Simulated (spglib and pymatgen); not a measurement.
Space group P6₃mc (No. 186); a = 4.720 Å, b = 4.720 Å, c = 15.472 Å, α = 90.00°, β = 90.00°, γ = 120.00°

```csv
atom,site,symmetry,x,y,z
Nb,2b,3m.,0.6667,0.3333,0.1691
Nb,2a,3m.,0.0000,0.0000,0.3998
Nb,2a,3m.,0.0000,0.0000,0.0898
Co,6c,.m.,0.5002,0.0005,0.4986
Co,6c,.m.,0.1648,0.3295,0.2504
Co,2b,3m.,0.6667,0.3333,0.3482
Co,2b,3m.,0.3333,0.6667,0.3723
Co,2b,3m.,0.3333,0.6667,0.1237
```

Decompose the zone-centre vibrations into irreducible representations and say which are IR or Raman active.

Point group 6mm, 24 atoms in the primitive cell, 72 modes. Γ = 10A1 + 2A2 + 10B1 + 2B2 + 12E1 + 12E2. Acoustic: A1 + E1. IR active: 9A1 + 11E1. Raman active: 9A1 + 11E1 + 12E2. Silent: 2A2 + 10B1 + 2B2. (Labels as in phonopy's character tables, standard setting.)

Structure: Materials Project mp-570557, relaxed with DFT. (spglib and pymatgen; tolerance 0.01 Å.)
